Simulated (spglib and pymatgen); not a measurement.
## Ba₂Gd(CuO₂)₄ in Cmmm

```cif
data_Ba4Cu8Gd2O16
_chemical_formula_sum 'Ba4 Gd2 Cu8 O16'
_space_group_name_H-M_alt 'Cmmm'
_space_group_IT_number 65
_space_group_name_Hall '-C 2 2'
_cell_length_a 3.91480
_cell_length_b 27.39712
_cell_length_c 3.89956
_cell_angle_alpha 90.000
_cell_angle_beta 90.000
_cell_angle_gamma 90.000
loop_
_atom_site_label
_atom_site_type_symbol
_atom_site_symmetry_multiplicity
_atom_site_Wyckoff_symbol
_atom_site_fract_x
_atom_site_fract_y
_atom_site_fract_z
_atom_site_occupancy
Ba1 Ba 4 j 0.50000 0.13536 0.50000 1
Gd1 Gd 2 c 0.00000 0.50000 0.50000 1
Cu1 Cu 4 i 0.00000 0.06159 0.00000 1
Cu2 Cu 4 i 0.00000 0.21259 0.00000 1
O1 O 4 i 0.00000 0.14525 0.00000 1
O2 O 4 i 0.00000 0.44741 0.00000 1
O3 O 4 i 0.00000 0.28188 0.00000 1
O4 O 4 j 0.50000 0.44737 0.50000 1
```

Task: Describe the stacking of atomic layers parallel to (110) and the surface mesh of an ideal cut.

Result: Surface mesh 3.900 Å × 13.838 Å, angle 90.0°, area 53.96 Å². The stacking repeats (up to a lateral shift) every 3.875 Å. Layers (atoms within 0.1 Å grouped), per mesh:

```json
[
 {"layer": "1", "height (Å)": "0.02", "atoms": "O Cu", "gap to next (Å)": "0.34"},
 {"layer": "2", "height (Å)": "0.36", "atoms": "O", "gap to next (Å)": "0.26"},
 {"layer": "3", "height (Å)": "0.62", "atoms": "Cu", "gap to next (Å)": "0.27"},
 {"layer": "4", "height (Å)": "0.89", "atoms": "O", "gap to next (Å)": "0.32"},
 {"layer": "5", "height (Å)": "1.21", "atoms": "Ba", "gap to next (Å)": "0.32"},
 {"layer": "6", "height (Å)": "1.53", "atoms": "O", "gap to next (Å)": "0.20"},
 {"layer": "7", "height (Å)": "1.73", "atoms": "Gd", "gap to next (Å)": "0.20"},
 {"layer": "8", "height (Å)": "1.94", "atoms": "O", "gap to next (Å)": "0.32"},
 {"layer": "9", "height (Å)": "2.26", "atoms": "Ba", "gap to next (Å)": "0.32"},
 {"layer": "10", "height (Å)": "2.58", "atoms": "O", "gap to next (Å)": "0.27"},
 {"layer": "11", "height (Å)": "2.85", "atoms": "Cu", "gap to next (Å)": "0.26"},
 {"layer": "12", "height (Å)": "3.11", "atoms": "O", "gap to next (Å)": "0.34"},
 {"layer": "13", "height (Å)": "3.45", "atoms": "Cu O", "gap to next (Å)": "0.44"}
]
```

The structure is the DFT-relaxed one (GGA, GGA+U or r2SCAN) of Materials Project entry mp-1214720. By spglib and pymatgen, symprec 0.01 Å.
